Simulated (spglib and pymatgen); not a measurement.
Rb₂SbBr₆: a form to analyse

```xyz
36
Lattice="-5.4914 5.4914 11.1235 5.4914 -5.4914 11.1235 5.4914 5.4914 -11.1235" Properties=species:S:1:pos:R:3 pbc="T T T"
Rb     2.5476     2.7418     2.8291
Rb     2.7497     2.5476    -2.7326
Rb     2.9438     2.7497    13.9526
Rb     2.7418     2.9438     8.3909
Rb     2.9438    -2.7418    13.8561
Rb    -2.7497     2.9438     8.2943
Rb     2.5476     8.2332     2.7326
Rb     8.2411     2.5476    -2.8291
Sb     5.4914     0.0000     5.5617
Sb     0.0000     0.0000    11.1235
Sb     0.0000     5.4914     5.5617
Sb     0.0000     0.0000     0.0000
Br     5.7744    -2.6617     5.5595
Br     2.6617     0.2829    11.1213
Br     5.2085     2.6617     5.5595
Br     2.8297     5.2085    -0.0022
Br    -0.2829     2.6617    11.1257
Br     2.8297    -0.2829     5.5640
Br     5.7744     2.8297     0.0022
Br     8.1531     0.2829     5.5640
Br     2.7500     0.1406     0.0707
Br     5.3509     2.7500    -5.4910
Br     2.7414     5.3509    11.1942
Br     0.1406     2.7414     5.6325
Br     2.7414    -0.1406    16.6145
Br     0.1406     8.2329    -0.0707
Br     2.7500     5.6320     5.4910
Br     5.3509    -2.7414    11.0527
Br     5.4914     0.0000     2.8894
Br     0.0000     0.0000     8.4512
Br     0.0000     0.0000    13.7958
Br     5.4914     0.0000     8.2340
Br     0.0000     0.0000     2.7622
Br     0.0000     5.4914     8.3239
Br     0.0000     5.4914     2.7996
Br     0.0000     0.0000    19.4848
```

**Question.** Reduce this cell to its standard setting and name the space group.

**Answer.** Tetragonal, point group 4/m, Pearson symbol tI72; the primitive cell holds 36 atoms. Sites, in one of the equivalent choices of origin:

Space group I4₁/a, origin choice 1 (No. 88); a = b = 10.9829 Å, c = 22.2470 Å, α = β = γ = 90.00°

```csv
atom,site,symmetry,x,y,z
Rb,16f,1,0.2320,0.2496,0.1272
Sb,4b,-4..,0.0000,0.0000,0.5000
Sb,4a,-4..,0.0000,0.0000,0.0000
Br,16f,1,0.2424,0.0258,0.4999
Br,16f,1,0.2504,0.0128,0.0032
Br,8e,2..,0.0000,0.0000,0.3799
Br,8e,2..,0.0000,0.0000,0.1242
```

Coordinates from mp-568477 of the Materials Project (computed, not measured). Analysis: spglib and pymatgen, 0.01 Å.
